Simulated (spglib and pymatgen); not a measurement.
Space group Imm2 (No. 44); a = 3.968 Å, b = 10.002 Å, c = 6.837 Å, α = β = γ = 90.00°

| atom | site | symmetry | x | y | z |
|---|---|---|---|---|---|
| Ni | 4d | m.. | 0.5000 | 0.1222 | 0.4943 |
| Ni | 4d | m.. | 0.0000 | 0.1244 | 0.0027 |
| Ni | 2a | mm2 | 0.0000 | 0.0000 | 0.6648 |
| Ni | 4d | m.. | 0.0000 | 0.2460 | 0.3334 |
| Ge | 4d | m.. | 0.5000 | 0.2480 | 0.1673 |
| Ge | 2a | mm2 | 0.0000 | 0.0000 | 0.3165 |
| Ge | 2b | mm2 | 0.0000 | 0.5000 | 0.3575 |

Question: How many optical modes are there at Γ, of which symmetry, and which show in IR and Raman spectra?

Answer: Point group mm2, 11 atoms in the primitive cell, 33 modes. Γ = 11A1 + 4A2 + 7B1 + 11B2. Acoustic: A1 + B1 + B2. IR active: 10A1 + 6B1 + 10B2. Raman active: 10A1 + 4A2 + 6B1 + 10B2. Silent: none. (Labels as in phonopy's character tables, standard setting.)

The structure is the DFT-relaxed one (GGA, GGA+U or r2SCAN) of Materials Project entry mp-1219825. Worked out with spglib and pymatgen to 0.01 Å.
